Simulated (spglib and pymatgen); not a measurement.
**TiS$_{2}$ in C2/m**

Space group C2/m (No. 12); a = 5.931 Å, b = 3.424 Å, c = 17.547 Å, α = γ = 90.00°, β = 97.28°

```tsv
atom	site	symmetry	x	y	z
Ti	4i	m	0.0637	0.5000	0.1709
S	4i	m	0.0721	0.0000	0.7485
S	4i	m	0.2008	0.0000	0.0904
```

Task: What layers does a cut along (010) meet, and what is the surface unit cell?

Result: Surface mesh 5.931 Å × 17.547 Å, angle 97.3°, area 103.24 Å². The stacking repeats (up to a lateral shift) every 1.712 Å. Layers (atoms within 0.1 Å grouped), per mesh:

```csv
layer,height (Å),atoms,gap to next (Å)
1,0.00,S4 Ti2,1.71
```

Coordinates from mp-1077263 of the Materials Project (computed, not measured). Worked out with spglib and pymatgen to 0.01 Å.
